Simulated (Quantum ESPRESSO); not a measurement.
# Energy and gap at +3 % biaxial strain: Ga2O2, 1 layer

Method. Quantum ESPRESSO 7.5 driven by ASE, PBE, GBRV ultrasoft, ESM (bc1); atomic heights clamped; cell area 8.314 Å² at zero strain.

| strain (%) | energy (meV a cell) | gap on the mesh (eV) |
| --- | --- | --- |
| −3 | 143.07 | 1.772 |
| −1.5 | 37.71 | 1.692 |
| 0 | 0.00 | 1.607 |
| +1.5 | 21.15 | 1.446 |

**Question.** What are energy and gap at +3 %, and how stiff is the sheet?

**Fit.** About zero, E'' = (37.71 + 21.15 − 2 × 0.00)/1.5² = 26.16 meV per %² and E' = (21.15 − 37.71)/3 = −5.52 meV per %. With E = A K ε², where K = (C11 + C22)/2 + C12 (C11 + C12 for a hexagonal sheet), K = 26.16 × 10/(2 × 8.314) × 16.02 = 252 N/m. The parabola gives E(+3 %) = 0.00 + 3 × (−5.52) + 4.5 × 26.16 = 101.2 meV. Continuing the last slope, the gap is 2 × 1.446 − 1.607 = 1.285 eV.

**The withheld run.** E = 93.4 meV and the gap 1.278 eV. The parabola misses by +7.8 meV, too high, since bonds soften under tension. The gap's line misses by +0.007 eV.

Caveats: Clamped heights stiffen sheets with several planes. Semilocal gap, no spin-orbit coupling.

The run (Quantum ESPRESSO, whole script of 5 runs, PBE, GaO, k-mesh 18×18×1, cutoff 40 Ry) took 3.9 min on 4 MPI ranks of Arm Neoverse V2, shared host.
